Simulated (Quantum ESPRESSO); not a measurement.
**CsLaS2: field gradients at the nuclei**

```xyz
4
Lattice="2.1660 1.2505 8.1006 -2.1660 1.2505 8.1006 0.0000 -2.5011 8.1006" Properties=species:S:1:pos:R:3 pbc="T T T"
Cs     0.0000     0.0000     0.0000
La     0.0000     0.0000    12.1510
S      0.0000     0.0000     5.5673
S      0.0000     0.0000    18.7346
```
Geometry: a computed entry of the Materials Project; it was not checked against measured cells. It is CsLaS2 in R-3m; whether this form has been observed was not checked. Stability against distortions was not tested. The run has no spin polarisation.

Computed: field gradients by the PAW reconstruction of the field gradient on a scalar-relativistic PBE ground state (a modified build of Quantum ESPRESSO, JTH datasets), 30 Ha, k-mesh 6×6×6 through Γ.

| site | site symmetry | Vzz (a.u.) | η_Q | ∣C_Q∣ (MHz) |
|---|---|---|---|---|
| Cs (atom 1) | -3m | -1.269 | 0.00 | 1.02 (¹³³Cs) |
| La (atom 2) | -3m | 0.761 | 0.00 | 35.7 (¹³⁹La) |
| S (atoms 3, 4) | 3m | 0.050 | 0.00 | 0.80 (³³S) |

Quadrupole moments taken as inputs (sizes, barn, from the tables of PySCF and pymatgen): ¹³³Cs 0.00343, ¹³⁹La 0.2, ³³S 0.0678.

Principal values are ordered |Vxx| ≤ |Vyy| ≤ |Vzz|, η = (Vxx − Vyy)/Vzz, and C_Q = eQVzz/h is given by its size. Cores are frozen. Against all-electron runs on small test molecules, this scheme's |Vzz| missed by −3 % on S. Cs, La had no test against all-electron runs. Spin–orbit coupling is left out, a limit on Cs, La. Static lattice: thermal averaging is not included.
